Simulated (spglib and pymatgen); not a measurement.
Space group I4/mmm (No. 139); a = b = 4.2397 Å, c = 10.2080 Å, α = β = γ = 90.00°

| atom | site | symmetry | x | y | z |
|---|---|---|---|---|---|
| Y | 2a | 4/mmm | 0.0000 | 0.0000 | 0.0000 |
| Si | 4e | 4mm | 0.0000 | 0.0000 | 0.3881 |
| Au | 4d | -4m2 | 0.0000 | 0.5000 | 0.2500 |

All Y atoms are moved by 0.15 Å along [001], the rest is kept.

Task: What space group results, and how do the sites split?

Result: Tetragonal, point group 4mm (order 8, from 16), Pearson symbol tI10. Geometry alone; nothing is said of energy. Sites in one of the equivalent settings:

Space group I4mm (No. 107); a = b = 4.2397 Å, c = 10.2080 Å, α = β = γ = 90.00°

```csv
atom,site,symmetry,x,y,z
Y,2a,4mm,0.0000,0.0000,0.0147
Si,2a,4mm,0.0000,0.0000,0.3881
Si,2a,4mm,0.0000,0.0000,0.6119
Au,4b,2mm.,0.0000,0.5000,0.2500
```

Coordinates from mp-570452 of the Materials Project (computed, not measured). Worked out with spglib and pymatgen to 0.01 Å.
